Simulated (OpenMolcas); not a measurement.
System: [Ni(H2O)6]2+, a model complex in vacuum: octahedral, Ni–H2O 2.10 Å; shape imposed, not necessarily the one it adopts.

```xyz
19

Ni     0.0000     0.0000     0.0000
O      2.1010     0.0000     0.0000
H      2.6848     0.7747     0.0000
H      2.6848    -0.7747     0.0000
O     -2.1010     0.0000     0.0000
H     -2.6848     0.7747     0.0000
H     -2.6848    -0.7747     0.0000
O      0.0000     2.1010     0.0000
H      0.0000     2.6848     0.7747
H      0.0000     2.6848    -0.7747
O      0.0000    -2.1010     0.0000
H      0.0000    -2.6848     0.7747
H      0.0000    -2.6848    -0.7747
O      0.0000     0.0000     2.1010
H      0.7747     0.0000     2.6848
H     -0.7747     0.0000     2.6848
O      0.0000     0.0000    -2.1010
H      0.7747     0.0000    -2.6848
H     -0.7747     0.0000    -2.6848
```

Parameters from state-averaged CASSCF(8,5) on the 3d orbitals, ANO-RCC-VTZP on Ni and ANO-RCC-VDZ on O, H, scalar-relativistic DKH2, RICD integrals (OpenMolcas 26.06):

The B (Racah) comes out as 1293 cm⁻¹ and the C (Racah) comes out as 4783 cm⁻¹. The mean splitting between the two sets of d orbitals is 5680 cm⁻¹ and the one-electron ligand-field levels is 0, 0, 0, 5680, 5680 cm⁻¹.

The parameters are least-squares fits to the active-space integrals of the highest spin's orbitals (rms remainder 184 cm⁻¹), not to the state energies.

Problem. List the lowest spin-free CASSCF states.

Solution. 
```json
[
 {"state": "triplet (3A2 parentage)", "orbital degeneracy": "1", "energy (cm⁻¹)": "0.0"},
 {"state": "triplet (3T2 parentage)", "orbital degeneracy": "3", "energy (cm⁻¹)": "5780"},
 {"state": "triplet (3T1 parentage)", "orbital degeneracy": "3", "energy (cm⁻¹)": "10110"},
 {"state": "singlet (1E parentage)", "orbital degeneracy": "2", "energy (cm⁻¹)": "18710"},
 {"state": "singlet (1T2 parentage)", "orbital degeneracy": "3", "energy (cm⁻¹)": "23520"},
 {"state": "triplet (3T1 parentage)", "orbital degeneracy": "3", "energy (cm⁻¹)": "26680"},
 {"state": "singlet (1A1 parentage)", "orbital degeneracy": "1", "energy (cm⁻¹)": "29060"},
 {"state": "singlet (1T1 parentage)", "orbital degeneracy": "3", "energy (cm⁻¹)": "30810"},
 {"state": "singlet (1E parentage)", "orbital degeneracy": "2", "energy (cm⁻¹)": "34010"}
]
```

No ligand orbital and no second metal shell is active in the minimal space. All energies are vertical, at one fixed geometry that need not be a minimum. CASSCF on this space leaves out dynamic correlation.
